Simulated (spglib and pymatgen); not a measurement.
Space group P6/mmm (No. 191); a = b = 5.0474 Å, c = 8.1479 Å, α = β = 90.00°, γ = 120.00°

```tsv
atom	site	symmetry	x	y	z
Hf	1a	6/mmm	0.0000	0.0000	0.0000
Fe	6i	2mm	0.5000	0.5000	0.2491
Ge	2e	6mm	0.0000	0.0000	0.3422
Ge	2c	-6m2	0.3333	0.6667	0.0000
Ge	2d	-6m2	0.3333	0.6667	0.5000
```

### Question
Do the factor-group analysis of the Γ-point phonons.

### Answer
Point group 6/mmm, 13 atoms in the primitive cell, 39 modes. Γ = 2A1g + 3B1g + B2g + 3E1g + 3E2g + 5A2u + B1u + B2u + 6E1u + E2u. Acoustic: A2u + E1u. IR active: 4A2u + 5E1u. Raman active: 2A1g + 3E1g + 3E2g. Silent: 3B1g + B2g + B1u + B2u + E2u. (Labels as in phonopy's character tables, standard setting.)

Structure: Materials Project mp-19725, relaxed with DFT. (spglib and pymatgen; tolerance 0.01 Å.)
